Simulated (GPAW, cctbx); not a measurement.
# MgZn3S4: the scripts behind a bonding study

Short scripts, each with its output. The cell is our own: ordered zincblende alloy in the eight-atom cube, 1 of 4 Zn sites given to Mg.

## Step 1: Build the all-electron density and subtract free atoms

```text
cell
1.0
     5.511247660    0.000000000    0.000000000
     0.000000000    5.511247660    0.000000000
     0.000000000    0.000000000    5.511247660
Zn S Mg
3 4 1
Direct
0.000000000 0.500000000 0.500000000
0.500000000 0.000000000 0.500000000
0.500000000 0.500000000 0.000000000
0.255862050 0.255862050 0.255862050
0.255862050 0.744137950 0.744137950
0.744137950 0.255862050 0.744137950
0.744137950 0.744137950 0.255862050
0.000000000 0.000000000 0.000000000
```

```python
import numpy as np
from ase.io import read
from ase.units import Bohr
from gpaw import GPAW, PW, FermiDirac
from gpaw.calculator import GPAW as OldGPAW
from gpaw.mpi import serial_comm, world
from scipy.special import erfc
from scipy.spatial import cKDTree

atoms = read("cell.vasp")
atoms.calc = GPAW(mode=PW(600), xc="PBE", kpts={"size": (4, 4, 4), "gamma": True},
                 occupations=FermiDirac(0.02), maxiter=160, symmetry={"tolerance": 1e-5}, txt="scf.txt")
atoms.get_potential_energy()
rho = atoms.calc.get_all_electron_density(gridrefinement=2)
moments = atoms.get_magnetic_moments() if atoms.calc.get_number_of_spins() == 2 else np.zeros(len(atoms))
total = atoms.get_magnetic_moment() if moments.any() else 0.0
if world.rank == 0:
    free = OldGPAW(mode=PW(600), xc="PBE", txt=None, communicator=serial_comm)
    neutral = atoms.copy()
    neutral.set_initial_magnetic_moments(None)
    free.initialize(neutral)
    free.set_positions(neutral)
    drho = rho - free.get_all_electron_density(gridrefinement=2)
    # GPAW starts from confined atoms: exchange their smooth part for that of the datasets' free atoms
    h = np.stack(np.meshgrid(*[np.fft.fftfreq(n, 1 / n) for n in drho.shape], indexing="ij"), -1)
    gabs = np.linalg.norm(h @ atoms.cell.reciprocal(), axis=-1)
    tails = np.fft.fftn(free.get_pseudo_density(gridrefinement=2))
    g, form, v0 = np.linspace(0, gabs.max(), 1500), {}, 0
    for e in set(atoms.symbols):
        idx = atoms.symbols.search(e)
        d = free.setups[idx[0]].data
        r, w = d.rgd.r_g * Bohr, d.rgd.r_g**2 * d.rgd.dr_g
        j0 = np.sinc(2 * g[:, None] * r)
        smooth = sum(f * p**2 for f, p in zip(d.f_j, d.phit_jg)) + np.sqrt(4 * np.pi) * d.nct_g
        full = sum(f * p**2 for f, p in zip(d.f_j, d.phi_jg)) + np.sqrt(4 * np.pi) * d.nc_g
        phase = sum(np.exp(-2j * np.pi * h @ s) for s in atoms.get_scaled_positions()[idx])
        tails -= np.interp(gabs, g, j0 @ (smooth * w)) * phase * drho.size / atoms.get_volume()
        form[e] = j0 @ (full * w)
        v0 += 2 * np.pi / 3 * 14.3996 * (full * w * r**2).sum() * len(idx)  # V A^3
    tails *= 0.5 * erfc((gabs - 1.8) / 0.25)  # the tails differ at long wavelengths alone
    drho += np.fft.ifftn(tails).real  # crystal minus superposed spherical free atoms
    np.save("drho.npy", drho)
    dv = atoms.get_volume() / drho.size
    print("grid", drho.shape, " electrons %.3f" % (rho.sum() * dv), " moved by bonding %.3f e" % (abs(drho).sum() * dv / 2))
    pts = np.indices(drho.shape).reshape(3, -1).T / drho.shape @ atoms.cell
    shifts = (np.indices((3, 3, 3)).reshape(3, -1).T - 1) @ atoms.cell
    images = (atoms.positions[None] + shifts[:, None]).reshape(-1, 3)
    dist, idx = cKDTree(images).query(pts, k=4)
    out = drho.ravel()[dist[:, 0] > 0.5]
    print("deformation density beyond 0.5 A of the nuclei: max %.3f, min %.3f e/A^3" % (out.max(), out.min()))
    tie = dist < dist[:, :1] + 1e-4
    q = -np.bincount((idx % len(atoms))[tie], (drho.ravel()[:, None] / tie.sum(1, keepdims=True) * tie)[tie], len(atoms)) * dv
    print("atom        x       y       z   Voronoi charge  moment")
    for a, s, c, m in zip(atoms, atoms.get_scaled_positions(), q, moments):
        print("%-2s%-3d %7.4f %7.4f %7.4f %10.3f %10.2f" % (a.symbol, a.index + 1, *s, c, m))
    np.savez("free.npz", g=g, **form)
    print("mean inner potential of superposed free atoms %.3f V" % (v0 / atoms.get_volume()))
    print("total magnetic moment %.3f muB" % total)
```

```console
$ OMP_NUM_THREADS=1 mpirun -n 4 gpaw python run.py > gpaw.log
```

```text
grid (64, 64, 64)  electrons 166.000  moved by bonding 1.814 e
deformation density beyond 0.5 A of the nuclei: max 0.159, min -0.078 e/A^3
atom        x       y       z   Voronoi charge  moment
Zn1    0.0000  0.5000  0.5000      0.310       0.00
Zn2    0.5000  0.0000  0.5000      0.310       0.00
Zn3    0.5000  0.5000  0.0000      0.310       0.00
S 4    0.2559  0.2559  0.2559     -0.314       0.00
S 5    0.2559  0.7441  0.7441     -0.314       0.00
S 6    0.7441  0.2559  0.7441     -0.314       0.00
S 7    0.7441  0.7441  0.2559     -0.314       0.00
Mg8    0.0000  0.0000  0.0000      0.324       0.00
mean inner potential of superposed free atoms 12.357 V
total magnetic moment 0.000 muB
```

Time: 67 s on 4 cores of Arm Neoverse N1 (shared host), peak memory 0.98 GiB.

## Step 2: Fourier-transform the difference

```python
from cctbx import adptbx, crystal, miller, xray
from cctbx.eltbx import tiny_pse
import numpy as np

cs = crystal.symmetry(unit_cell=(5.5112, 5.5112, 5.5112, 90, 90, 90), space_group_symbol='Hall: P -4 2 3')  # P-43m
atoms = [  # label, site, U (iso, or U11 U22 U33 U12 U13 U23 in A^2), occupancy
    ("Zn1", (0, 0.5, 0.5), 0.0000, 1),
    ("S1", (0.25586, 0.25586, 0.25586), 0.0000, 1),
    ("Mg1", (0, 0, 0), 0.0000, 1),
]
xs = xray.structure(crystal_symmetry=cs)
for label, site, u, occ in atoms:
    u = adptbx.u_cif_as_u_star(cs.unit_cell(), u) if isinstance(u, tuple) else u
    xs.add_scatterer(xray.scatterer(label, site=site, u=u, occupancy=occ))
xs.scattering_type_registry(table="wk1995")
drho = np.load("drho.npy")
T = np.array([[1, 0, 0], [0, 1, 0], [0, 0, 1]])  # conventional axes in terms of the primitive ones
dF = np.fft.ifftn(drho) * 167.39781  # electrons a conventional cell, indexed by primitive hkl
ms = miller.build_set(cs, anomalous_flag=False, d_min=0.9).sort("resolution")
iam = ms.structure_factors_from_scatterers(xs, algorithm="direct").f_calc()
p1 = xs.expand_to_p1()
z = np.array([tiny_pse.table(sc.scattering_type).atomic_number() for sc in p1.scatterers()])
x = np.array(p1.sites_frac())
free = np.load("free.npz")
print("static structure factors of the conventional cell: F in electrons, V (Mott-Bethe) in volts")
print("   h  k  l      d  |F| table  |F| free   |F| DFT   change   |V| free  |V| DFT  change %")
for h, d, table in list(zip(ms.indices(), ms.d_spacings().data(), iam.data()))[:26]:
    df = dF[tuple(np.rint(np.linalg.solve(T, h)).astype(int))]
    phase = np.exp(2j * np.pi * x @ h)
    f = sum(np.interp(1 / d, free["g"], free[sc.scattering_type]) * p for sc, p in zip(p1.scatterers(), phase))
    fz = (z * phase).sum()
    c = 14.3996 * d * d / (np.pi * cs.unit_cell().volume())
    v0, v1 = abs(fz - f) * c, abs(fz - f - df) * c
    print("%4d%3d%3d %7.4f %9.3f %9.3f %9.3f %8.3f %9.3f %8.3f %8s" % (h + (d, abs(table), abs(f), abs(f + df), abs(f + df) - abs(f), v0, v1, "%.1f" % (100 * (v1 / v0 - 1)) if v0 > 0.02 else "-")))
```

```console
$ python run.py
```

```text
static structure factors of the conventional cell: F in electrons, V (Mott-Bethe) in volts
   h  k  l      d  |F| table  |F| free   |F| DFT   change   |V| free  |V| DFT  change %
   0  1  0  5.5112    19.706    19.692    19.674   -0.018     0.552    0.567      2.7
   0  1  1  3.8970    16.952    16.933    16.848   -0.085     0.408    0.443      8.7
   1  1  1  3.1819    99.954    99.954   100.185    0.231     5.800    5.683     -2.0
   0  2  0  2.7556    37.491    37.274    36.548   -0.726     0.187    0.338     80.7
   0  2  1  2.4647    13.858    13.787    13.771   -0.016     0.310    0.313      0.9
   1  2  1  2.2499    15.413    15.330    15.308   -0.021     0.480    0.487      1.3
   0  2  2  1.9485   113.716   113.365   113.138   -0.227     5.436    5.460      0.4
   1  2  2  1.8371    15.300    15.189    15.129   -0.060     0.477    0.482      1.2
   0  3  0  1.8371     9.718     9.597     9.632    0.035     0.125    0.121     -2.6
   0  3  1  1.7428    13.727    13.613    13.637    0.024     0.386    0.384     -0.5
   1  3  1  1.6617    78.221    77.855    77.557   -0.297     3.250    3.276      0.8
   2  2  2  1.5909    32.941    32.471    32.819    0.348     0.419    0.398     -5.1
   0  3  2  1.5285    16.499    16.405    16.369   -0.036     0.552    0.554      0.4
   1  3  2  1.4729    12.541    12.453    12.414   -0.039     0.354    0.356      0.7
   0  4  0  1.3778    95.015    94.693    94.542   -0.151     3.671    3.678      0.2
   2  3  2  1.3367     8.165     8.101     8.140    0.039     0.141    0.139     -1.4
   0  4  1  1.3367    12.901    12.837    12.840    0.003     0.367    0.366     -0.0
   0  3  3  1.2990    11.118    11.061    11.041   -0.020     0.285    0.286      0.3
   1  4  1  1.2990    12.386    12.333    12.326   -0.007     0.371    0.371      0.1
   1  3  3  1.2644    66.651    66.417    66.676    0.259     2.358    2.348     -0.4
   0  4  2  1.2323    27.042    26.836    27.037    0.200     0.500    0.492     -1.7
   1  4  2  1.2026     9.810     9.775     9.810    0.035     0.234    0.233     -0.6
   2  3  3  1.1750    11.337    11.305    11.370    0.065     0.305    0.303     -0.7
   2  4  2  1.1250    83.277    83.070    83.181    0.112     2.838    2.834     -0.1
   0  4  3  1.1022     7.039     7.027     7.057    0.030     0.133    0.132     -0.8
   0  5  0  1.1022    15.673    15.644    15.663    0.019     0.468    0.467     -0.1
```

Time: 0.96 s on 1 core of Arm Neoverse N1 (shared host), peak memory 0.08 GiB.

[Outputs are excerpts: Python notices, other lines and further rows are left out; steps that failed or that the build refused (PBEsol, TPSS) are not shown.]

[Logs are printed without paths, hosts, clocks, repeated set-up lines and the standing remarks that a program may print on its own settings, such as how far it seeks lower states.]
